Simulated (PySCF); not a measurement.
Gas-phase reaction: 3 InCl + 6 H + NH3 → InCl3.NH3 + 2 InH3

Computed with PySCF and rigid-rotor harmonic-oscillator thermochemistry at 1 bar. † marks an energy on the PBE0/def2-TZVP geometry and frequencies. MP2 freezes the core. Open shells (unrestricted): H (multiplicity 2); the rest are closed-shell singlets. In: scalar-relativistic def2 core potential, no spin-orbit coupling. Adducts (InCl3.NH3) have no counterpoise correction, and HF, PBE, BLYP, B3LYP and PBE0 lack dispersion. InCl3.NH3, InH3: computed as isolated molecules; such fragments, hydroxides, amides, oligomers or adducts are transient or little studied in the gas. MP2 isn't extrapolated to the basis-set limit.

M06-2X/def2-TZVP† gives ΔH°(298 K) = -1147 kJ.

**Question.** What do MP2/def2-TZVPP†, BLYP/def2-TZVP†, ωB97M-V/def2-TZVP† give?

**Answer.** MP2/def2-TZVPP†: -1082 kJ; BLYP/def2-TZVP†: -1026 kJ; ωB97M-V/def2-TZVP†: -1198 kJ. For scale, ΔH°(298 K) is -1147 kJ at this level, -1198 kJ at ωB97M-V/def2-TZVP†, and runs from -1313 to -866 kJ over the 16 levels computed.
